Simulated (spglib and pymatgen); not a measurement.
# Ba2SmTaO6: a form to analyse

A powder of Ba2SmTaO6 is cubic.

Simulated powder pattern, Cu Kα, λ = 1.54184 Å (kinematic, ideal powder, no thermal factors, no anomalous dispersion; the 18 strongest lines at most, above 1 %, up to 2θ = 90°):

```tsv
2θ (°)	I/Imax (%)
17.77	1.2
20.54	3.9
29.21	100
41.78	29
46.99	1.7
51.79	41
60.57	18
68.65	19
76.29	6.0
83.70	22
```

### Question
What lattice and cell parameters give these lines?

### Answer
With 1/d² = (h² + k² + l²)/a², the values of sin²θ stand in the ratios 3 : 4 : 8 : 16 : 20 : 24 : 32 : 40 : 48 : 56. Centring F, a = b = c = 8.647 Å, α = β = γ = 90.00°. Lines: 17.77° (111), 20.54° (200), 29.21° (220), 41.78° (400), 46.99° (420), 51.79° (422), 60.57° (440), 68.65° (620), 76.29° (444), 83.70° (642). The structure behind the pattern has space group Fm-3m (No. 225); the lines alone need not fix it.

The structure is the DFT-relaxed one (GGA, GGA+U or r2SCAN) of Materials Project entry mp-1214622. By spglib and pymatgen, symprec 0.01 Å.
